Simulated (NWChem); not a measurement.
|  | SMILES | formula | geometry optimised at |
|---|---|---|---|
| A | F/C=C(/[SiH3])Cl | C2H4ClFSi | B3LYP/6-31G* (spherical d) |
| B | F/C(Cl)=C\[SiH3] | C2H4ClFSi | B3LYP/6-31G* (spherical d) |
| C | O(CC#C)C | C4H6O | B3LYP/6-31G* (spherical d) |
| D | O1B(OC=C1)N | C2H4BNO2 | PBE0/def2-SVP |

### Question
Rank by dipole moment, lowest first, as NWChem gives it at CAM-B3LYP/def2-TZVP. Flexible species stand in one conformer each, which need not be the lowest.

### Answer
D (0.47 D), B (1.13 D), C (1.60 D), A (2.09 D)
